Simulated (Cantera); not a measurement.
What does this Cantera script print?

```python
import numpy as np
import cantera as ct

gas_names = """
    O2 F2
""".split()
cond_names = """
    Li(L) LiF(s) Li2O(s)
""".split()


# ... load() reads the species with a 1 bar reference pressure and builds the phases ...
species = {s.name: s for s in load("nasa_gas.yaml", gas_names) + load("nasa_condensed.yaml", cond_names)}
T = 1000
g = {n: (s.thermo.h(T) - T * s.thermo.s(T)) / (ct.gas_constant * T * np.log(10)) for n, s in species.items()}
valid = cond_names  # the entries whose range holds T


def stable(la, lb):
    # potentials (over RT ln 10) of the two non-metals from log10 p(O2) and log10 p(F2) in bar
    mu = {}
    mu["O"] = (g["O2"] + la) / 2
    mu["F"] = (g["F2"] + lb) / 2
    cost = {}
    for n in valid:
        c = species[n].composition
        cost[n] = (g[n] - sum(c.get(e, 0) * m for e, m in mu.items())) / c["Li"]
    return min(cost, key=cost.get)


results = []
for lb in [1, -3.1, -7.2, -11.4, -15.5, -19.6, -23.8, -27.9, -32]:
    row = [stable(la, lb) for la in [-45, -42.9, -40.7, -38.6, -36.4, -34.3, -32.1, -30, -27.9, -25.7, -23.6, -21.4, -19.3, -17.1, -15, -12.9, -10.7, -8.6, -6.4, -4.3, -2.1, 0]]
    results.append(row)
    print(f"{lb:6.1f}  " + " ".join(f"{valid.index(n):x}" for n in row))
print("key: " + ", ".join(f"{i:x} {n}" for i, n in enumerate(valid)))
```

It prints:

```
   1.0  1 1 1 1 1 1 1 1 1 1 1 1 1 1 1 1 1 1 1 1 1 1
  -3.1  1 1 1 1 1 1 1 1 1 1 1 1 1 1 1 1 1 1 1 1 1 1
  -7.2  1 1 1 1 1 1 1 1 1 1 1 1 1 1 1 1 1 1 1 1 1 1
 -11.4  1 1 1 1 1 1 1 1 1 1 1 1 1 1 1 1 1 1 1 1 1 1
 -15.5  1 1 1 1 1 1 1 1 1 1 1 1 1 1 1 1 1 1 1 1 1 1
 -19.6  1 1 1 1 1 1 1 1 1 1 1 1 1 1 1 1 1 1 1 1 1 1
 -23.8  1 1 1 1 1 1 1 1 1 1 1 1 1 1 1 1 1 1 1 1 1 1
 -27.9  1 1 1 1 1 1 1 1 1 1 1 1 1 1 1 1 1 1 1 1 1 1
 -32.0  1 1 1 1 1 1 1 1 1 1 1 1 1 1 1 1 1 1 1 1 2 2
key: 0 Li(L), 1 LiF(s), 2 Li2O(s)
```

Standard-state values (1 bar) from the NASA 1993 polynomials, evaluated with Cantera. Not in the tables: the peroxide.
